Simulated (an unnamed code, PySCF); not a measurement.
The unnamed code was given this input:
Input for the unnamed code:
```yaml
crystal:
  periodic: [false, false, false]
  atoms:
    - {symbol: O, position_ang: [0.01565662, 1.36964409, -0.14121282]}
    - {symbol: C, position_ang: [-0.00415207, 0.04843681, 0.36666622]}
    - {symbol: H, position_ang: [0.87015861, 1.76729649, 0.05629399]}
    - {symbol: H, position_ang: [0.00798446, 0.08449752, 1.47036075]}
    - {symbol: C, position_ang: [-1.30897925, -0.58995783, -0.09524121]}
    - {symbol: C, position_ang: [1.20696879, -0.75039397, -0.11491209]}
    - {symbol: H, position_ang: [-1.32488141, -0.64502285, -1.18041357]}
    - {symbol: H, position_ang: [1.22241289, -0.77763018, -1.20224457]}
    - {symbol: H, position_ang: [-2.14808903, 0.01795062, 0.23068122]}
    - {symbol: H, position_ang: [2.13254859, -0.29510895, 0.23533859]}
    - {symbol: H, position_ang: [-1.40790462, -1.58940028, 0.31842772]}
    - {symbol: H, position_ang: [1.15949281, -1.76824509, 0.26218081]}
basis:
  gaussian:
    orbitals: STO-3G
magnetization: {spin_polarized: false}
correlation: {method: ccsd_t, electrons: outside_noble_gas}
accuracy: high
```

Q: Convert this to an input for PySCF.

A: This is not unique; one that fits is 
```python
from pyscf import gto, scf, cc

mol = gto.Mole()
mol.atom = '''
    O     0.01565662    1.36964409   -0.14121282
    C    -0.00415207    0.04843681    0.36666622
    H     0.87015861    1.76729649    0.05629399
    H     0.00798446    0.08449752    1.47036075
    C    -1.30897925   -0.58995783   -0.09524121
    C     1.20696879   -0.75039397   -0.11491209
    H    -1.32488141   -0.64502285   -1.18041357
    H     1.22241289   -0.77763018   -1.20224457
    H    -2.14808903    0.01795062    0.23068122
    H     2.13254859   -0.29510895    0.23533859
    H    -1.40790462   -1.58940028    0.31842772
    H     1.15949281   -1.76824509    0.26218081
'''
mol.basis = 'sto-3g'
mol.verbose = 4
mol.build()

mf = scf.RHF(mol)
mf.kernel()

mycc = cc.CCSD(mf, frozen=4)
mycc.kernel()
et = mycc.ccsd_t()
print('E(CCSD(T)) = %.10f' % (mycc.e_tot + et))
```

Both were run: the unnamed code gave -190.964705 Eh and PySCF -190.964705 Eh, 0.000 mEh apart.
